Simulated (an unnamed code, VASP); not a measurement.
# CaNiSn (CaNiSn in the AlB2 type) in two plane-wave programs, part 2 of 2

Wanted: the spread between two codes on one cell, functional and k mesh. The cell is generated by rule, not measured, and may not be a known phase. The cell is taken from a series of runs on this material, whose earlier steps may have relaxed, scaled, displaced or heated it; both programs get it as it stands.

VASP 6.6.1 and the unnamed code.

So far: The starting structure; VASP: zone-centre phonons, PBE.

The structure was built from a prototype and need not be the compound's stable phase.

### 3. The unnamed code: zone-centre phonons, PBE

Level of this step: the unnamed code beside VASP: Kohn-Sham DFT, plane waves, PBE (unnamed code).

The unnamed code runs on its PAW soft_1 files.

The same cell, functional, mesh and smearing now go to the unnamed code, which takes its cutoff from its data sets.

Contents of input.yaml:

```yaml
crystal:
  lattice:
    - [4.4684789302, -2.8843e-06, 0.0]
    - [-2.2342369672, 3.869817712, 0.0]
    - [0.0, 0.0, 3.8971982889]
  atoms:
    - { symbol: Ca, position: [0.0, 0.0, 0.0] }
    - { symbol: Sn, position: [0.3333333333, 0.6666666667, 0.5] }
    - { symbol: Ni, position: [0.6666666667, 0.3333333333, 0.5] }
kpoints:
  mp_grid: { grid: [4, 4, 4] }
hamiltonian:
  xc: pbe
  pseudopotentials: { kind: paw, paw: { folder: soft_1 } }
scf:
  occupations: { method: methfessel_paxton, width: 0.2 }
output:
  eigenvalues: true
phonons:
  method: dfpt
  qmesh: [2, 2, 2]
  temperatures: { t_max: 1000, t_step: 50 }
  qpath:
    path:
      - [[0.0, 0.0, 0.0], [0.5, 0.0, 0.0], [0.33333333, 0.33333333, 0.0], [0.0, 0.0, 0.0], [0.0, 0.0, 0.5], [0.5, 0.0, 0.5], [0.33333333, 0.33333333, 0.5], [0.0, 0.0, 0.5]]
      - [[0.5, 0.0, 0.5], [0.5, 0.0, 0.0]]
      - [[0.33333333, 0.33333333, 0.5], [0.33333333, 0.33333333, 0.0]]
    npoints: 10
```

Started as:

```
$ dft run input.yaml --threads 4 --pin off --max-ram 12288MiB --backend cpu --events-out ev --progress --plain --runs-dir out
```

Numbers of over 12 decimals in the logs are rounded to 6 here.

What it wrote:

```text
Warning: phonons: the dynamical matrix that this run interpolates holds no multipole term above the dipole-dipole one, and a site of this crystal is no centre of inversion, so its interpolated transverse optical and acoustic branches and sound speeds can stay off near Gamma, and the density of states and the thermodynamics with them. What a run solves at a wave vector of phonons.qpoints, Gamma apart, where the deck admits one, is free of this, and under fd what a larger phonons.supercell samples
Engine: dft, x86_64-unknown-linux-gnu
Pseudopotentials: kind: paw
Pseudopotential: Ca, paw, valence charge 10, recommended cutoff 420 eV (normal), soft_1/Ca.paw
Pseudopotential: Sn, paw, valence charge 14, recommended cutoff 420 eV (normal), soft_1/Sn.paw
Pseudopotential: Ni, paw, valence charge 18, recommended cutoff 420 eV (normal), soft_1/Ni.paw
Functional definition: PBE
  parameter kappa = 0.804
  parameter beta = 0.066725
  exchange = pbe_x(kappa = kappa, mu = beta*pi^2/3)
  correlation = pbe_c(beta = beta)
Crystal: 3 atoms, lattice volume = 67.391 Å³
Basis set: ecut = 420 eV, 1315 PW (Γ), exchange–correlation on 60×60×54 points (8 copies of the dense FFT grid, shifted against one another)
Bands: 26, of which v1, the nominal top of the filled ones, is band 21 counted from 1 (20 counted from 0)
Symmetry: 12 space group operations
k-points: 12 of 64 (time reversal used)
Non-local potential: Ca, projectors of the file, l = 0: 3, l = 1: 2, l = 2: 2
Non-local potential: Sn, projectors of the file, l = 0: 2, l = 1: 2, l = 2: 2, l = 3: 1
Non-local potential: Ni, projectors of the file, l = 0: 3, l = 1: 2, l = 2: 3, l = 3: 1
PAW form: soft (Blöchl's): semilocal exchange-correlation on the pseudo side does not see the compensation charge
PAW one-centre angular grid: Ca, 110 points (default); XC on 64 Gauss nodes
PAW one-centre angular grid: Sn, 590 points (default); XC on 64 Gauss nodes
PAW one-centre angular grid: Ni, 590 points (default); XC on 64 Gauss nodes
Initial density: superposition of atomic densities (chi_scale 0.1, normalization cell, long waves kept (reshape's long-wave potential 0.00 eV rms))
Initial wavefunctions: pseudopotential atomic-orbital guess
Functional: x = pbe(κ = 0.804, μ = 0.219515), c = pbe(β = 0.066725)
SCF iter   1: F=—  HF=-13683.198310 eV  |F-HF|=—  |Δ(HF+E_count)|=         —  Δρ=8.22e-2  dr2=5.23e0  ethr=3.10e-3  ⟨swp⟩=6.8  Hψ=1495  notcnv=0
preconditioner: auto → Resta (q_TF=auto, 2.522 Å⁻¹)  ε∞=4.4  [insulator: Δε(μ)=0.392 eV  Ē_g=13.860 eV  σ=0.200 eV  W_gap=0.72  n_scr=20 (ndim 8)  ℏωp=25.6 eV  f_vac=0.000  D(μ)=2.21/eV (n_scr^D=20)  ε∞_Penn≈4.4]
SCF iter   2: F=—  HF=-13682.288450 eV  |F-HF|=—  |Δ(HF+E_count)|=   9.10e-1  S|Δr|=    0.00e0  Δρ=2.25e-2  dr2=6.43e-1  ethr=3.10e-3  ⟨swp⟩=3.9  Hψ=695  notcnv=0  defer=4
SCF iter   3: F=—  HF=-13682.105612 eV  |F-HF|=—  |Δ(HF+E_count)|=   1.83e-1  S|Δr|=    0.00e0  Δρ=9.23e-3  dr2=6.40e-2  ethr=1.53e-3  ⟨swp⟩=3.2  Hψ=633  notcnv=0  defer=6
SCF iter   4: F=—  HF=-13682.098074 eV  |F-HF|=—  |Δ(HF+E_count)|=   7.54e-3  S|Δr|=    0.00e0  Δρ=3.53e-3  dr2=6.07e-3  ethr=1.52e-4  ⟨swp⟩=2.0  Hψ=376  notcnv=0  defer=6
SCF iter   5: F=—  HF=-13682.098273 eV  |F-HF|=—  |Δ(HF+E_count)|=   1.99e-4  S|Δr|=    0.00e0  Δρ=7.59e-4  dr2=4.75e-4  ethr=1.45e-5  ⟨swp⟩=2.5  Hψ=467  notcnv=0  defer=6
SCF iter   6: F=—  HF=-13682.098238 eV  |F-HF|=—  |Δ(HF+E_count)|=   3.53e-5  S|Δr|=    0.00e0  Δρ=4.52e-4  dr2=1.48e-4  ethr=1.13e-6  ⟨swp⟩=2.0  Hψ=437  notcnv=0  defer=6
SCF iter   7: F=—  HF=-13682.098231 eV  |F-HF|=—  |Δ(HF+E_count)|=   6.91e-6  S|Δr|=    0.00e0  Δρ=7.67e-5  dr2=5.92e-6  ethr=3.52e-7  ⟨swp⟩=1.2  Hψ=313  notcnv=0  defer=6
SCF iter   8: F=—  HF=-13682.098233 eV  |F-HF|=—  |Δ(HF+E_count)|=   1.74e-6  S|Δr|=    0.00e0  Δρ=6.03e-5  dr2=2.11e-6  ethr=1.41e-8  ⟨swp⟩=2.0  Hψ=471  notcnv=0  defer=6
SCF iter   9: F=—  HF=-13682.098242 eV  |F-HF|=—  |Δ(HF+E_count)|=   9.65e-6  S|Δr|=    0.00e0  Δρ=1.68e-5  dr2=1.86e-7  ethr=5.03e-9  ⟨swp⟩=1.6  Hψ=323  notcnv=0  defer=6
SCF iter  10: F=—  HF=-13682.098242 eV  |F-HF|=—  |Δ(HF+E_count)|=   3.56e-9  S|Δr|=    0.00e0  Δρ=2.16e-6  dr2=3.43e-9  ethr=4.43e-10  ⟨swp⟩=1.1  Hψ=308  notcnv=0  defer=6
[...]
SCF 1 converged in 12 iterations: F = -13682.098242 eV  dr2 = 1.52e-12
  greatest PAW one-centre occupation: 1.001 electrons in one spin orbital (limit 2), on the Ni atom at site 2 (counted from 0), in its partial waves of l = 1
Initial density: read from a saved state, or passed on in memory by an earlier SCF of this step, an earlier step, the calling program or the single point that the run made first
iter 1 solved again at ethr=8.34e-6 eV; its pass at ethr=3.10e-3 eV (dr2=3.50e-3 eV) is discarded
SCF iter   1: F=—  HF=-13682.098224 eV  |F-HF|=—  |Δ(HF+E_count)|=         —  Δρ=5.19e-6  dr2=2.33e-8  ethr=8.34e-6  ⟨swp⟩=2.3  Hψ=2069  notcnv=0
eigensolver tolerance schedule: the retry pair's looser diagonalisation over-reported the residual by 150293.75 of it (diagonalisation noise at an unbounded share of the residual, at the tolerance the schedule requests for it); recorded, not acted on — ethr = c·dr2/N_el stays at c = 1.0e-1
preconditioner: auto → Resta (q_TF=auto, 2.522 Å⁻¹)  ε∞=4.0  [insulator: Δε(μ)=0.447 eV  Ē_g=14.672 eV  σ=0.200 eV  W_gap=0.89  n_scr=20 (ndim 8)  ℏωp=25.6 eV  f_vac=0.000  D(μ)=1.57/eV (n_scr^D=8)  ε∞_Penn≈4.0]
SCF iter   2: F=—  HF=-13682.098242 eV  |F-HF|=—  |Δ(HF+E_count)|=   1.81e-5  S|Δr|=    0.00e0  Δρ=2.73e-6  dr2=5.33e-9  ethr=5.55e-11  ⟨swp⟩=3.9  Hψ=892  notcnv=0
SCF iter   3: F=—  HF=-13682.098242 eV  |F-HF|=—  |Δ(HF+E_count)|=   1.18e-9  S|Δr|=    0.00e0  Δρ=1.63e-6  dr2=2.15e-9  ethr=1.27e-11  ⟨swp⟩=1.3  Hψ=361  notcnv=0
SCF iter   4: F=—  HF=-13682.098242 eV  |F-HF|=—  |Δ(HF+E_count)|=  4.26e-10  S|Δr|=    0.00e0  Δρ=1.02e-6  dr2=8.81e-10  ethr=5.13e-12  ⟨swp⟩=1.0  Hψ=312  notcnv=0
SCF iter   5: F=—  HF=-13682.098242 eV  |F-HF|=—  |Δ(HF+E_count)|=  9.09e-11  S|Δr|=    0.00e0  Δρ=7.56e-7  dr2=4.88e-10  ethr=2.10e-12  ⟨swp⟩=1.0  Hψ=312  notcnv=0
SCF iter   6: F=—  HF=-13682.098242 eV  |F-HF|=—  |Δ(HF+E_count)|=  4.37e-11  S|Δr|=    0.00e0  Δρ=5.99e-7  dr2=3.07e-10  ethr=1.16e-12  ⟨swp⟩=1.0  Hψ=312  notcnv=0
SCF iter   7: F=—  HF=-13682.098242 eV  |F-HF|=—  |Δ(HF+E_count)|=  4.18e-11  S|Δr|=    0.00e0  Δρ=3.91e-7  dr2=1.34e-10  ethr=1.00e-12  ⟨swp⟩=1.0  Hψ=312  notcnv=0
SCF iter   8: F=—  HF=-13682.098242 eV  |F-HF|=—  |Δ(HF+E_count)|=  1.27e-11  S|Δr|=    0.00e0  Δρ=2.72e-7  dr2=6.44e-11  ethr=1.00e-12  ⟨swp⟩=1.0  Hψ=312  notcnv=0
SCF iter   9: F=-13682.098242 eV  HF=-13682.098242 eV  |F-HF|=9.09e-12  |Δ(HF+E_count)|=  1.27e-11  S|Δr|=    0.00e0  Δρ=1.03e-7  dr2=9.03e-12  ethr=1.00e-12  ⟨swp⟩=1.9  Hψ=734  notcnv=0
SCF 2 converged in 9 iterations: F = -13682.098242 eV  dr2 = 9.03e-12
phonons: the bands overlap, so this run is a metal and interpolates without the dipole-dipole term. If the crystal is really an insulator or semiconductor, its LO-TO splitting is missing
NSCF: frozen V_eff on 12 k-points
NSCF: frozen V_eff on 30 k-points
DFPT response loops at q = (0, 0, 0) (fractional): preconditioner auto → Kerker (q_TF=auto, 2.522 Å⁻¹) (partly filled bands, converged f_vac=0.000); β = 1.00, the filter's whole step (`scf.mixing.beta` (0.50) is not read by the response loops under this deck's `scf.mixing.preconditioner`; to damp them name `kerker` or `kerker_dos`, under which they read `scf.mixing.beta`, and type it under 1.00, their step now; both keys bind the ground state too); Broyden in place of MSR1
NSCF: frozen V_eff on 60 k-points
DFPT response loops at q = (0, 0, -0.5) (fractional): mixed as the last ones told, above
NSCF: frozen V_eff on 60 k-points
DFPT response loops at q = (0, -0.5, 0) (fractional): mixed as the last ones told, above
NSCF: frozen V_eff on 60 k-points
DFPT response loops at q = (0, -0.5, -0.5) (fractional): mixed as the last ones told, above
SCF converged after 12 iterations
Stability not checked: this state was not tested for a lower state beside it, because cold or Methfessel-Paxton smearing, or corrected tetrahedra, fill the levels in a way that the test cannot read (fill_not_monotonic; see scf.lower_state_search)
Free energy (F): -13682.098242 eV
Harris-Foulkes:  -13682.098242 eV  (|F-HF|=3.64e-12)
Internal energy: -13682.104158 eV  (E = F + TS)
E sigma→0 (E₀):  -13682.099721 eV
Entropy (-TS):   0.005916 eV (1.972 meV/atom)
Fermi energy:    10.288025 eV
--- Per-component energies (eV) ---
  E_band       = -612.645940
  E_kinetic    = 764.388774
  E_local      = -5857.176370  (includes V_loc(G=0)·N_el)
  E_nonlocal   = 119.943474
  E_hartree    = 2874.333963
  E_xc         = -366.175478
  E_vxc        = -384.093327  (∫ρ·V_xc dr)
  E_paw        = -6896.630501  (= ΣΔE_a)
  E_vpaw       = -1004.377574  (= ΣTr[D̂ρ^β])
  E_aug_tail   = 0.001240  (compensation charges beyond the density's cutoff)
  E_ewald      = -4320.789259
  E_smearing   = 0.005916  (= −TS)
  E_closure    = 0.000000  (closes the sum)
  Σ components = -13682.098242   (vs F -13682.098242, Δ=0.00e0)
--- Band table (eV; the first three rows and the last of 12) ---
  k-point 0: bands = [... 17 lower, 9.1418, 9.1418, 10.8845, 10.8845, 11.6741, 11.8371, 13.1180, 14.3995, ... 1 higher]
  k-point 1: bands = [... 17 lower, 9.0281, 9.0281, 9.6954, 11.4578, 11.4578, 12.9588, 13.1802, 13.1802, ... 1 higher]
  k-point 2: bands = [... 17 lower, 8.9137, 8.9137, 9.5445, 12.5407, 12.5407, 12.9804, 12.9804, 13.3846, ... 1 higher]
  k-point 11: bands = [... 17 lower, 8.8717, 8.8790, 9.4478, 9.5878, 9.6328, 10.8331, 14.3341, 14.4354, ... 1 higher]
--- Phonons (Γ-DFPT): 6 representative perturbations + reference (Σ response iterations 19) ---
  ASR residual: 6.787e-5 → 0.000e0 eV/Å²; symmetrization residual: 1.003e-5 eV/Å²
  ASR residual per site (eV/Å²): 2.57e-5 6.16e-5 6.79e-5
  Γ frequencies (cm⁻¹): 0.00 0.00 0.00 119.68 152.13 152.13 175.50 193.98 193.98
--- Phonons (arbitrary-q DFPT): 4 irreducible q on the 2×2×2 mesh ---
  q = [0.0000, 0.0000, 0.0000] (star 1, of the zone-centre solve; hermiticity 2.71e-6, symmetrization 1.23e-7): -0.00 -0.00 -0.00 119.68 152.13 152.13 175.50 193.98 193.98
  q = [0.0000, 0.0000, -0.5000] (star 1, 6 solved perturbations in 126 linear systems a pass and spin channel, the states on 30 of 64 k-point pairs; hermiticity 1.63e-6, symmetrization 2.01e-7): -10.17 70.48 70.48 76.60 144.26 144.26 186.93 186.93 218.87
  q = [0.0000, -0.5000, 0.0000] (star 3, 9 solved perturbations in 243 linear systems a pass and spin channel, the states on 30 of 64 k-point pairs; hermiticity 1.53e-6, symmetrization 2.94e-7): 57.79 84.59 100.48 115.16 150.91 163.25 168.66 173.85 197.83
  q = [0.0000, -0.5000, -0.5000] (star 3, 9 solved perturbations in 243 linear systems a pass and spin channel, the states on 30 of 64 k-point pairs; hermiticity 1.19e-6, symmetrization 4.05e-7): -54.67 29.21 88.83 112.88 148.16 167.44 170.83 186.14 205.96
  sum rule: each row above includes the acoustic sum rule's correction from the zone centre's row sums; it moved no ω² by more than (0.56 cm⁻¹)²
  mesh force constants: q→R imaginary residual 2.01e-17; ASR residual 6.787e-5 → 0.000e0 eV/Å²; symmetrization residual 5.329e-15 eV/Å²
  interpolated dispersion: 93 rows × 9 modes
  density of states and harmonic sums: on the 16×16×16 q-mesh, interpolated from the force constants of a 2×2×2 supercell (no non-analytic term)
  largest difference from the sums on the solved wave vectors: F 1.24e-1 eV, S 1.69e-4 and C_V 4.51e-5 eV/K
  zero-point energy: 0.071260 eV/cell   skipped modes (ω ≤ 0): 99, of them read as no rigid motion or as one in doubt: 96 (3.540e-1 modes/cell left out, lowest -57.67 cm⁻¹)   left out of the sums: 3.94e-2 of the cell's modes: C_V's classical limit lies that fraction below 3 k_B per atom; for a crystal, a wire or a layer, F and S can be off by more, and a phonons.interpolated_qmesh denser along its periods is the remedy for the sampling
```

The job ended after 33 s (4 threads of Intel Xeon Platinum 8488C (Sapphire Rapids), shared host; peak memory 0.59 GiB).

### 4. Comparison

Known differences besides the potentials themselves: VASP's run holds the zone centre alone; the data sets hold 42 valence electrons in the unnamed code (on its PAW soft_1 files) and 34 in VASP; the cutoff is 420 eV in the unnamed code and 600 eV in VASP. Total energies have different zeros and are not compared.

Compared:

| quantity | unnamed code | VASP | difference |
| --- | --- | --- | --- |
| optical mode 1 (cm⁻¹) | 119.7 | 120.0 | -0.24 % |
| optical mode 2 to 3 (cm⁻¹) | 152.1 | 153.2 | -0.69 % |
| optical mode 4 (cm⁻¹) | 175.5 | 176.8 | -0.76 % |
| optical mode 5 to 6 (cm⁻¹) | 194.0 | 195.0 | -0.54 % |

Modes are paired by rising frequency, not by their patterns, so a pair may set unlike modes beside each other; they are those without the splitting of longitudinal modes.

### 5. Outcome

```json
{
  "r.m.s. difference of the optical zone-centre modes, each program's sorted by frequency (zone-centre phonons, PBE)": "1.0 cm⁻¹",
  "difference in optical mode 4 (zone-centre phonons, PBE)": "-0.8 %"
}
```

In words: The r.m.s. difference of the optical zone-centre modes, each program's sorted by frequency is 1.0 cm⁻¹ (zone-centre phonons, PBE). The data sets hold unlike numbers of valence electrons (42 in the unnamed code and 34 in VASP), so part of the differences may come from the potentials. Among the rows given in per cent, the largest difference of the zone-centre phonons, PBE pair is in optical mode 4, -0.8 %. 1 further pair of this series is not shown here. Such differences can come from data sets, numerical settings and the points named under the comparisons, not from the functional's error against experiment.

[Lines on the potential files, build, host, timing and source positions are cut from VASP's logs without a mark.]

[Logs are printed without paths, hosts, clocks, repeated set-up lines and the standing remarks that a program may print on its own settings, such as how far it seeks lower states.]

[Hosts, paths, dates, database ids (printed as entryN), source tags and the programs' standing remarks are cut or masked in the printed files.]

[VASP runs that did not converge can be left out without a line of their own.]
